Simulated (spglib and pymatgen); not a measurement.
## SrGe$_{3}$Pd in I4mm

```cif
data_Ge6Pd2Sr2
_chemical_formula_sum 'Sr2 Ge6 Pd2'
_space_group_name_H-M_alt 'I4mm'
_space_group_IT_number 107
_space_group_name_Hall 'I 4 -2'
_cell_length_a 4.48159
_cell_length_b 4.48159
_cell_length_c 10.28959
_cell_angle_alpha 90.000
_cell_angle_beta 90.000
_cell_angle_gamma 90.000
loop_
_atom_site_label
_atom_site_type_symbol
_atom_site_symmetry_multiplicity
_atom_site_Wyckoff_symbol
_atom_site_fract_x
_atom_site_fract_y
_atom_site_fract_z
_atom_site_occupancy
Sr1 Sr 2 a 0.00000 0.00000 0.99859 1
Ge1 Ge 2 a 0.00000 0.00000 0.39970 1
Ge2 Ge 4 b 0.00000 0.50000 0.25315 1
Pd1 Pd 2 a 0.00000 0.00000 0.64310 1
```

### Question
What layers does a cut along (101) meet, and what is the surface unit cell?

### Answer
Surface mesh 4.482 Å × 6.042 Å, angle 111.8°, area 25.15 Å². The stacking repeats (up to a lateral shift) every 4.109 Å. Layers (atoms within 0.1 Å grouped), per mesh:

```json
[
 {"layer": "1", "height (Å)": "0.00", "atoms": "Ge", "gap to next (Å)": "0.60"},
 {"layer": "2", "height (Å)": "0.60", "atoms": "Ge", "gap to next (Å)": "1.00"},
 {"layer": "3", "height (Å)": "1.60", "atoms": "Pd", "gap to next (Å)": "0.45"},
 {"layer": "4", "height (Å)": "2.05", "atoms": "Ge", "gap to next (Å)": "1.01"},
 {"layer": "5", "height (Å)": "3.06", "atoms": "Sr", "gap to next (Å)": "1.05"}
]
```

The structure is the DFT-relaxed one (GGA, GGA+U or r2SCAN) of Materials Project entry mp-978987. Worked out with spglib and pymatgen to 0.01 Å.
